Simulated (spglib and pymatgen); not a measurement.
```yaml
crystal:
  lattice:
    - [-4.16003, 4.16003, 6.39920]
    - [4.16003, -4.16003, 6.39920]
    - [4.16003, 4.16003, -6.39920]
  atoms:
    - { symbol: Cs, position: [0.17862, 0.67862, 0.85724] }
    - { symbol: Cs, position: [0.82138, 0.32138, 0.14276] }
    - { symbol: Cs, position: [0.67862, 0.82138, 0.50000] }
    - { symbol: Cs, position: [0.32138, 0.17862, 0.50000] }
    - { symbol: Cs, position: [0.25000, 0.25000, 0.00000] }
    - { symbol: Cs, position: [0.75000, 0.75000, 0.00000] }
    - { symbol: Mg, position: [0.25000, 0.75000, 0.50000] }
    - { symbol: Mg, position: [0.75000, 0.25000, 0.50000] }
    - { symbol: H, position: [0.46266, 0.96266, 0.75098] }
    - { symbol: H, position: [0.53734, 0.03734, 0.24902] }
    - { symbol: H, position: [0.96266, 0.21168, 0.50000] }
    - { symbol: H, position: [0.03734, 0.78832, 0.50000] }
    - { symbol: H, position: [0.21168, 0.71168, 0.24902] }
    - { symbol: H, position: [0.78832, 0.28832, 0.75098] }
    - { symbol: H, position: [0.71168, 0.46266, 0.50000] }
    - { symbol: H, position: [0.28832, 0.53734, 0.50000] }
    - { symbol: H, position: [0.50000, 0.50000, 0.00000] }
    - { symbol: H, position: [0.00000, 0.00000, 0.00000] }
```

Compute the reciprocal basis b1, b2, b3 (a_i·b_j = 2π δ_ij).

rows in 1/Å:
```
0.0000  0.7552  0.4909
0.7552  0.0000  0.4909
0.7552  0.7552  0.0000
```

Zone volume 0.5600 Å⁻³.

Reduce the Γ-centred 8×8×8 Monkhorst–Pack mesh by symmetry and time reversal: how many points are left?

59 of 512.

Structure: Materials Project mp-643895, relaxed with DFT. Worked out with spglib and pymatgen to 0.01 Å.
